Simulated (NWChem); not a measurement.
System meant: C2H3ClN2Si; SMILES C(/N=C\[SiH2]Cl)#N

Here is an NWChem input.

```
start job
memory heap 200 mb stack 900 mb global 1100 mb
geometry units angstroms noautoz
  N      0.885265     3.232519    -0.022784
  C     -0.009511     2.487315    -0.013051
  N     -1.105610     1.728292    -0.002475
  C     -1.033107     0.447820    -0.010596
  Si     0.572151    -0.590129    -0.037119
  Cl    -0.014813    -2.566665    -0.034029
  H     -2.002061    -0.078729    -0.000817
  H      1.330652    -0.286230    -1.278633
  H      1.366749    -0.292877     1.183234
end
basis spherical
  * library def2-svp
end
dft
  xc pbe0
  iterations 4
  mulliken
end
task dft energy
```

End of the output:

```
    Atom       Charge   Shell Charges
 -----------   ------   -------------------------------------------------------
    1 N    7     7.09   1.98  0.87  0.59  2.06  1.54  0.05
    2 C    6     6.04   1.97  0.62  0.28  1.87  1.15  0.15
    3 N    7     7.03   1.97  0.78  0.45  2.19  1.57  0.07
    4 C    6     6.09   1.97  0.65  0.35  1.83  1.18  0.11
    5 Si  14    13.61   2.00  1.93  0.69  0.34  5.82  1.30  1.14  0.39
    6 Cl  17    17.06   2.00  1.96  1.05  0.80  5.82  2.26  3.16  0.02
    7 H    1     0.96   0.64  0.26  0.07
    8 H    1     1.07   0.64  0.41  0.03
    9 H    1     1.07   0.64  0.41  0.03

 center of mass
 --------------
 x =  -0.01123354 y =  -0.02899978 z =   0.00016269

 moments of inertia (a.u.)
 ------------------
        1814.475117545771          -0.000000000000           0.000000000000
          -0.000000000000         217.233449242137          -0.000000000000
           0.000000000000          -0.000000000000        2009.889088455950

     Multipole analysis of the density
     ---------------------------------

     L   x y z        total         alpha         beta         nuclear
     -   - - -        -----         -----         ----         -------
     0   0 0 0     -0.000000    -30.000000    -30.000000     60.000000

     1   1 0 0     -0.388442     -0.194221     -0.194221     -0.000000
     1   0 1 0     -1.035184     -0.517592     -0.517592      0.000000
     1   0 0 1     -0.001783     -0.000891     -0.000891      0.000000

     2   2 0 0    -36.719981    -76.702575    -76.702575    116.685169
     2   1 1 0     -2.776058     -0.752434     -0.752434     -1.271191
     2   1 0 1     -0.000004     -0.000736     -0.000736      0.001469
     2   0 2 0    -47.662309   -469.188741   -469.188741    890.715174
     2   0 1 1      0.000021     -0.008570     -0.008570      0.017161
     2   0 0 2    -35.692045    -23.258331    -23.258331     10.824618

 ------------------------------------------------------------------------
 dft energy failed                                                                                  0
 ------------------------------------------------------------------------
 ------------------------------------------------------------------------
  current input line :
    22: task dft energy
 ------------------------------------------------------------------------
 ------------------------------------------------------------------------
 This type of error is most commonly associated with calculations not reaching convergence criteria
 ------------------------------------------------------------------------
 For more information see the NWChem manual at https://nwchemgit.github.io

0:dft energy failed:Received an Error in Communication
```

Task: What is wrong, and how is it mended?

Result: Convergence was not reached. Cause: the SCF was allowed too few iterations. This input runs:
```
start job
memory heap 200 mb stack 900 mb global 1100 mb
geometry units angstroms noautoz
  N      0.885265     3.232519    -0.022784
  C     -0.009511     2.487315    -0.013051
  N     -1.105610     1.728292    -0.002475
  C     -1.033107     0.447820    -0.010596
  Si     0.572151    -0.590129    -0.037119
  Cl    -0.014813    -2.566665    -0.034029
  H     -2.002061    -0.078729    -0.000817
  H      1.330652    -0.286230    -1.278633
  H      1.366749    -0.292877     1.183234
end
basis spherical
  * library def2-svp
end
dft
  xc pbe0
  iterations 150
  mulliken
end
task dft energy
```
It converges to -936.33307 Ha (PBE0/def2-SVP).
